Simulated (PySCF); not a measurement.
ClH3OSi. Atoms are numbered in the order given.

```xyz
6

Si    -0.0679    -0.7310    -0.1746
O      1.5272    -0.7180    -0.5310
Cl    -0.7220     1.1304     0.4118
H     -0.7599    -1.1041    -1.4201
H     -0.3811    -1.6452     0.9465
H      2.1491    -0.4890     0.1653
```
Charge 0, spin multiplicity 1.

Coordinates come from a r2SCAN-D4/def2-TZVP optimisation. The values are those of a single conformer.

Level of theory: TDA-CAM-B3LYP/def2-SVPD in PySCF.

Vertical excitations. The molecule is in vacuum.

Computed UV-visible absorptions:
```tsv
state	energy (eV)	λ (nm)	f	main pairs
S1	7.69	161	0.002	HOMO→LUMO 81 %
S2	8.03	154	0.018	HOMO→LUMO+1 84 %
S3	8.19	151	0.035	HOMO−1→LUMO 48 %, HOMO−2→LUMO 28 %
S4	8.56	145	0.050	HOMO−2→LUMO 48 %, HOMO−1→LUMO 28 %
S5	8.63	144	0.025	HOMO−1→LUMO+1 77 %
S6	8.71	142	0.017	HOMO→LUMO+2 83 %
S7	9.11	136	0.011	HOMO−3→LUMO 64 %, HOMO−2→LUMO+1 10 %
S8	9.16	135	0.083	HOMO−2→LUMO+1 54 %, HOMO−3→LUMO 15 %, HOMO→LUMO+3 8 %
S9	9.33	133	0.020	HOMO−1→LUMO+2 74 %
S10	9.46	131	0.073	HOMO→LUMO+3 66 %
T1	7.34	169	0	HOMO→LUMO 66 %, HOMO−2→LUMO 13 %
T2	7.57	164	0	HOMO→LUMO+1 89 %
T3	7.80	159	0	HOMO−1→LUMO 50 %, HOMO−2→LUMO 19 %
T4	8.09	153	0	HOMO−1→LUMO+1 53 %, HOMO−2→LUMO 23 %
```
Triplets are in the Tamm–Dancoff approximation.
